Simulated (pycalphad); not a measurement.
An equivalent pycalphad script:

```python
from pycalphad import Database, equilibrium, calculate, variables as v
import numpy as np
db = Database('COST507.tdb')
comps = ['MN', 'CR', 'VA']
phases = ['BCC_A2', 'CBCC_A12', 'CR3MN5', 'CUB_A13', 'FCC_A1', 'HIGH_SIGMA', 'LIQUID', 'SIGMA']
eq = equilibrium(db, comps, phases, {v.X('CR'): 0.0095, v.T: np.arange(2400, 499, -40), v.P: 101325, v.N: 1}, output=['HM', 'SM'])
```

CALPHAD calculation (pycalphad, COST 507 light-alloy database (1999)), 1 atm. No gas phase is included, though pure Mn would boil below 2400 K. These are 1990s assessments: newer ones move some temperatures and phases. Phase fractions are per mole of atoms. Diffusion is slow at the low end, where real alloys seldom reach equilibrium.

Results at three of the temperatures:

```
T = 2120.00 K, P = 101325 Pa, N = 1 mol of atoms
G = -155906 J/mol, H = 91599 J/mol, S = 116.75 J/(mol K)  (SER reference)
chemical potentials (J/mol): Mn -155603, Cr -187592
phase             fraction      x(Mn)      x(Cr)
LIQUID              1.0000     0.9905     0.0095
```

```
T = 1120.00 K, P = 101325 Pa, N = 1 mol of atoms
G = -56718 J/mol, H = 29305 J/mol, S = 76.81 J/(mol K)  (SER reference)
chemical potentials (J/mol): Mn -56466, Cr -82956
phase             fraction      x(Mn)      x(Cr)
CUB_A13             1.0000     0.9905     0.0095
```

```
T = 1040.00 K, P = 101325 Pa, N = 1 mol of atoms
G = -50683 J/mol, H = 26319 J/mol, S = 74.04 J/(mol K)  (SER reference)
chemical potentials (J/mol): Mn -50435, Cr -76518
phase             fraction      x(Mn)      x(Cr)
CUB_A13             1.0000     0.9905     0.0095
```

Changes of the phase set, refined by bisection:

```
T (K)         phases above        phases below
------  ------------------  ------------------
1519.7              LIQUID              BCC_A2
1384.3              BCC_A2     BCC_A2 + FCC_A1
1382.1     BCC_A2 + FCC_A1    CUB_A13 + FCC_A1
1381.5    CUB_A13 + FCC_A1             CUB_A13
1003.6             CUB_A13  CBCC_A12 + CUB_A13
994.3   CBCC_A12 + CUB_A13            CBCC_A12
```

FCC_A1 is fcc; BCC_A2 is bcc; CBCC_A12 is α-Mn; CUB_A13 is β-Mn.
